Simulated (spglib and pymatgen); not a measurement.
The cell below is in an arbitrary setting: basis, origin, orientation and order of atoms are not standard.

```xyz
14
Lattice="-5.5469 2.5737 6.5404 12.0507 10.7509 -5.7050 -9.3545 -11.7424 -3.8757" Properties=species:S:1:pos:R:3 pbc="T T T"
I     -7.5465    -1.8330     1.9065
I      1.8876     3.5960    -4.1143
I      8.5939     9.4406    -4.0929
I      0.8436     3.3351    -0.0029
I     -3.1474     2.4887     0.0306
I     -2.4128    -1.0493    -2.4993
I     -5.0754    -3.7975    -1.4327
I     -3.9687     2.3707     4.0076
I      0.4303     6.6925     2.1317
I      3.5062     6.0833    -1.0694
La    -0.2084    -1.6389    -4.8731
La     4.7137     9.2531    -0.5522
La    -6.2830    -6.9673    -1.9500
La    -1.3608     3.9247     2.3709
```

### Question
Reduce this cell to its standard setting and name the space group.

### Answer
Monoclinic, point group 2/m, Pearson symbol mP14; the primitive cell holds 14 atoms. Sites, in one of the equivalent choices of origin:

Space group P2₁/m (No. 11); a = 8.954 Å, b = 4.458 Å, c = 14.851 Å, α = γ = 90.00°, β = 91.59°

```
atom  site  symmetry       x       y       z
----  ----  --------  ------  ------  ------
La      2e         m  0.0932  0.7500  0.1563
La      2e         m  0.4174  0.2500  0.3422
I       2e         m  0.3499  0.2500  0.7220
I       2e         m  0.8569  0.2500  0.0719
I       2e         m  0.6893  0.2500  0.5113
I       2e         m  0.0511  0.2500  0.3157
I       2e         m  0.3527  0.2500  0.1220
```

Coordinates from mp-30282 of the Materials Project (computed, not measured). By spglib and pymatgen, symprec 0.01 Å.
